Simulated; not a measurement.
Here is the optimised geometry of a cell with a dislocation dipole in AlN (zinc blende, the less common polytype):

```
CELL_PARAMETERS angstrom
     32.35603     0.00000     0.00000
     16.17802    15.25278    -1.55673
      0.00000     0.00000     3.11346
ATOMIC_POSITIONS crystal
  Al 0.08167 0.00148 0.53839
  N  0.02071 0.12616 0.59750
  Al 0.05464 0.16923 0.63505
  N  0.99330 0.29411 0.66554
  Al 0.99985 0.99899 0.03486
  N  0.93888 0.12365 0.09980
  Al 0.97249 0.16716 0.11495
  N  0.91122 0.29186 0.14882
  Al 0.94472 0.33538 0.17719
  N  0.88232 0.46018 0.18380
  Al 0.86284 0.33294 0.66387
  N  0.80055 0.45755 0.66914
  Al 0.24866 0.00107 0.62856
  N  0.18733 0.12620 0.66539
  Al 0.22259 0.16720 0.72570
  N  0.16127 0.29245 0.76184
  Al 0.16405 0.00308 0.07025
  N  0.10310 0.12775 0.12131
  Al 0.13818 0.16907 0.17587
  N  0.07664 0.29436 0.20318
  Al 0.11149 0.33613 0.26716
  N  0.05025 0.46152 0.28514
  Al 0.02758 0.33664 0.71170
  N  0.96497 0.46198 0.71617
  Al 0.41748 0.99739 0.72466
  N  0.35657 0.12196 0.77571
  Al 0.39064 0.16477 0.82881
  N  0.32954 0.28929 0.91588
  Al 0.33331 0.99882 0.17985
  N  0.27196 0.12395 0.21565
  Al 0.30799 0.16379 0.29076
  N  0.24731 0.28788 0.36672
  Al 0.28116 0.33061 0.43808
  N  0.21927 0.45494 0.56275
  Al 0.19853 0.33005 0.88255
  N  0.13780 0.45334 0.00540
  Al 0.17045 0.49656 0.09150
  N  0.10517 0.62066 0.28306
  Al 0.13825 0.66479 0.29046
  N  0.07588 0.78960 0.40706
  Al 0.08718 0.49693 0.52826
  N  0.02290 0.61795 0.83772
  Al 0.05563 0.66277 0.82210
  N  0.99320 0.78812 0.94007
  Al 0.02734 0.83095 0.93648
  N  0.96599 0.95576 0.03047
  Al 0.94413 0.83063 0.47382
  N  0.88250 0.95586 0.57214
  Al 0.58167 0.00148 0.74850
  N  0.52071 0.12616 0.81407
  Al 0.55464 0.16923 0.81959
  N  0.49330 0.29411 0.91398
  Al 0.49985 0.99899 0.24954
  N  0.43888 0.12365 0.30925
  Al 0.47249 0.16716 0.33762
  N  0.41122 0.29186 0.42844
  Al 0.44472 0.33538 0.44360
  N  0.38232 0.46018 0.56180
  Al 0.36284 0.33294 0.95448
  N  0.30055 0.45755 0.07381
  Al 0.33336 0.50160 0.09560
  N  0.26859 0.62596 0.24818
  Al 0.30112 0.67018 0.28903
  N  0.23928 0.79457 0.41091
  Al 0.25185 0.49891 0.60431
  N  0.18712 0.62332 0.75775
  Al 0.21996 0.66747 0.77806
  N  0.15767 0.79212 0.89564
  Al 0.19093 0.83587 0.93291
  N  0.12988 0.96042 0.01901
  Al 0.10934 0.83324 0.42147
  N  0.04807 0.95794 0.51144
  Al 0.74866 0.00107 0.65793
  N  0.68733 0.12620 0.74623
  Al 0.72259 0.16720 0.72691
  N  0.66127 0.29245 0.81601
  Al 0.66405 0.00308 0.21823
  N  0.60310 0.12775 0.29185
  Al 0.63818 0.16907 0.27861
  N  0.57664 0.29436 0.37659
  Al 0.61149 0.33613 0.35438
  N  0.55025 0.46152 0.46178
  Al 0.52758 0.33664 0.91034
  N  0.46497 0.46198 0.03122
  Al 0.49757 0.50666 0.03109
  N  0.43269 0.62846 0.32187
  Al 0.47011 0.66405 0.54246
  N  0.40906 0.78917 0.57683
  Al 0.41531 0.50426 0.57294
  N  0.34990 0.62812 0.76128
  Al 0.38230 0.67200 0.84363
  N  0.32179 0.79560 0.96347
  Al 0.35928 0.83269 0.07991
  N  0.29802 0.95786 0.11923
  Al 0.27318 0.83722 0.47940
  N  0.21251 0.96150 0.55541
  Al 0.91748 0.99739 0.55814
  N  0.85657 0.12196 0.63167
  Al 0.89064 0.16477 0.62137
  N  0.82954 0.28929 0.65882
  Al 0.83331 0.99882 0.10438
  N  0.77196 0.12395 0.19372
  Al 0.80799 0.16379 0.15843
  N  0.74731 0.28788 0.20657
  Al 0.78116 0.33061 0.17794
  N  0.71927 0.45494 0.17760
  Al 0.69853 0.33005 0.73291
  N  0.63780 0.45334 0.73335
  Al 0.67045 0.49656 0.69047
  N  0.60517 0.62066 0.62301
  Al 0.63825 0.66479 0.65974
  N  0.57588 0.78960 0.66795
  Al 0.58718 0.49693 0.25409
  N  0.52290 0.61795 0.06563
  Al 0.55563 0.66277 0.12608
  N  0.49320 0.78812 0.13346
  Al 0.52734 0.83095 0.17988
  N  0.46599 0.95576 0.21070
  Al 0.44413 0.83063 0.64222
  N  0.38250 0.95586 0.66913
  Al 0.83336 0.50160 0.69141
  N  0.76859 0.62596 0.66319
  Al 0.80112 0.67018 0.66656
  N  0.73928 0.79457 0.66908
  Al 0.75185 0.49891 0.18001
  N  0.68712 0.62332 0.15098
  Al 0.71996 0.66747 0.17482
  N  0.65767 0.79212 0.18189
  Al 0.69093 0.83587 0.18836
  N  0.62988 0.96042 0.22681
  Al 0.60934 0.83324 0.69718
  N  0.54807 0.95794 0.73191
  Al 0.99757 0.50666 0.76097
  N  0.93269 0.62846 0.59199
  Al 0.97011 0.66405 0.40700
  N  0.90906 0.78917 0.49774
  Al 0.91531 0.50426 0.21672
  N  0.84990 0.62812 0.15224
  Al 0.88230 0.67200 0.11379
  N  0.82179 0.79560 0.11753
  Al 0.85928 0.83269 0.03819
  N  0.79802 0.95786 0.12404
  Al 0.77318 0.83722 0.64323
  N  0.71251 0.96150 0.69150
```

k-points: Γ-centred 1×1×7 mesh; occupations: Fermi-Dirac, 0.050 eV; spin polarisation not allowed. No spin-orbit coupling.

Q: What energy per length of line does the program with PBE give over the perfect cell, and how are the core atoms bonded?

A: 
- energy over the perfect cell per length of line (core and elastic energy of this array): 1.373 eV/Å
- number of neighbours within 2.263 Å: 4 for 144 atoms
- mean Al-N distance (least to greatest): 1.913 Å (1.848 to 2.079)
- Kohn-Sham gap of the cell on its k-mesh: 2.97 eV
- weight of the highest filled level on the atoms near the cores: 0.55
- weight of the lowest empty level on the atoms near the cores: 0.24
